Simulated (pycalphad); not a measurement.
Source of the numbers: pycalphad with the COST 507 light-alloy database (1999); pressure 1 atm. These are 1990s assessments: newer ones move some temperatures and phases. Phase fractions are per mole of atoms. Diffusion is slow at the low end, where real alloys seldom reach equilibrium.

Task: Give the equilibrium state of Fe-1.77Ti (at.%) at 830 K.

Result: bcc, fraction 0.969, with 0.83 Ti at.%; LAVES_C14, fraction 0.031, with 31.6 Ti at.%.

Task: Give the equilibrium state of Fe-1.77Ti (at.%) at 1750 K.

Result: 
```
T = 1750.00 K, P = 101325 Pa, N = 1 mol of atoms
G = -104641 J/mol, H = 55389 J/mol, S = 91.45 J/(mol K)  (SER reference)
chemical potentials (J/mol): Fe -102908, Ti -200767
phase             fraction      x(Fe)      x(Ti)
BCC_A2              0.9719     0.9830     0.0170
LIQUID              0.0281     0.9589     0.0411
```

Database names, with the compositions (at.%) that they take in these runs: LAVES_C14: Fe 67-70 Ti 30-33. BCC_A2 is bcc.
